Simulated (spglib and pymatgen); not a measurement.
Space group Pnma (No. 62); a = 9.683 Å, b = 11.016 Å, c = 13.623 Å, α = 90.00°, β = 90.00°, γ = 90.00°

| atom | site | symmetry | x | y | z |
|---|---|---|---|---|---|
| Cs | 4c | .m. | 0.0968 | 0.2500 | 0.9521 |
| Cs | 8d | 1 | 0.4532 | 0.0119 | 0.1775 |
| Cu | 4c | .m. | 0.2543 | 0.2500 | 0.3693 |
| Cu | 4c | .m. | 0.2072 | 0.2500 | 0.5472 |
| Br | 4c | .m. | 0.0340 | 0.7500 | 0.4879 |
| Br | 4c | .m. | 0.1677 | 0.2500 | 0.2085 |
| Br | 4c | .m. | 0.2032 | 0.7500 | 0.2098 |
| Br | 8d | 1 | 0.3080 | 0.0629 | 0.4485 |

Decompose the zone-centre vibrations into irreducible representations and say which are IR or Raman active.

Point group mmm, 40 atoms in the primitive cell, 120 modes. Γ = 18Ag + 12B1g + 18B2g + 12B3g + 12Au + 18B1u + 12B2u + 18B3u. Acoustic: B1u + B2u + B3u. IR active: 17B1u + 11B2u + 17B3u. Raman active: 18Ag + 12B1g + 18B2g + 12B3g. Silent: 12Au. (Labels as in phonopy's character tables, standard setting.)

Structure: Materials Project mp-582423, relaxed with DFT. By spglib and pymatgen, symprec 0.01 Å.
